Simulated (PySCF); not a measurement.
Gas-phase reaction: 3 SiH2 ⇌ c-Si3H6

Energies from PySCF (xtb for GFN2), thermal terms from the rigid-rotor harmonic-oscillator model, ideal gas at 1 bar. † marks an energy on the PBE0/def2-TZVP geometry and frequencies; other levels use their own. MP2 and CCSD(T) freeze the core. 6-31G* has spherical d functions here. All species are closed-shell singlets. B3LYP is the form with VWN-RPA correlation. c-Si3H6: computed as isolated molecules; such fragments, hydroxides, amides, oligomers or adducts are transient or little studied in the gas. MP2 isn't extrapolated to the basis-set limit; its ΔH°(298 K) is -550.8 kJ in def2-SVP and -572.4 kJ in def2-TZVPP. CCSD(T) isn't extrapolated to the basis-set limit; its ΔH°(298 K) is -500.7 kJ in def2-SVP and -527.2 kJ in def2-TZVPP. The harmonic model lacks anharmonicity and excited electronic states, which grow with temperature; levels with a mode under 35 cm⁻¹ are left out.

```
level                ΔE electronic, kJ  ΔH°(298 K), kJ  ΔS°(298 K), J/K  ΔG°(2500 K), kJ
-------------------  -----------------  --------------  ---------------  ---------------
B3LYP/6-31G*                      -537            -510             -318              221
B3LYP/def2-TZVP†                  -536            -509             -315              213
BLYP/def2-TZVP†                   -510            -483             -315              238
CCSD(T)/def2-TZVPP†               -554            -527             -315              194
GFN2-xTB                          -348            -328             -301              347
HF/def2-TZVP†                     -490            -463             -315              258
MP2/def2-TZVPP†                   -599            -572             -315              149
PBE/def2-TZVP†                    -610            -583             -315              139
LDA/def2-TZVP†                    -691            -665             -315               57
ωB97M-V/def2-TZVP†                -551            -524             -315              197
ωB97X-V/def2-TZVP†                -602            -576             -315              146
```
ΔH° is lowest at LDA/def2-TZVP† and highest at GFN2-xTB. No reference value is set beside these.
